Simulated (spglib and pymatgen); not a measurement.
Simulated powder pattern, Cu Kα, λ = 1.54184 Å (kinematic, ideal powder, no thermal factors, no anomalous dispersion; the 14 strongest lines at most, above 1 %, up to 2θ = 90°):

```tsv
2θ (°)	I/Imax (%)
19.82	7.8
30.74	100
34.54	14
36.18	22
50.88	31
52.09	15
59.53	16
61.71	29
64.01	11
83.02	12
84.13	6.5
84.93	5.9
86.99	5.3
87.94	5.1
```

Problem. Pick the candidate that matches the pattern.
A) Li2HfO3, C2/m (No. 12), a = 5.3990 Å, b = 9.3181 Å, c = 5.2799 Å, α = γ = 90.00°, β = 110.16°
B) Sr2HfO4, I4/mmm (No. 139), a = b = 4.0785 Å, c = 12.7458 Å, α = β = γ = 90.00°
C) Hf3GeO8, I-42m (No. 121), a = b = 4.9658 Å, c = 10.3880 Å, α = β = γ = 90.00°
D) Nd2GeO5, P2₁/c (No. 14), a = 9.4927 Å, b = 7.2645 Å, c = 7.0087 Å, α = γ = 90.00°, β = 106.30°

Solution. C, Hf3GeO8, I-42m (No. 121), a = b = 4.9658 Å, c = 10.3880 Å, α = β = γ = 90.00°

Other candidates: Li2HfO3, DFT-relaxed, Materials Project mp-756597; Sr2HfO4, DFT-relaxed, Materials Project mp-768305; Nd2GeO5, DFT-relaxed, Materials Project mp-1205383.

Structure: Materials Project mp-1212158, relaxed with DFT. (spglib and pymatgen; tolerance 0.01 Å.)
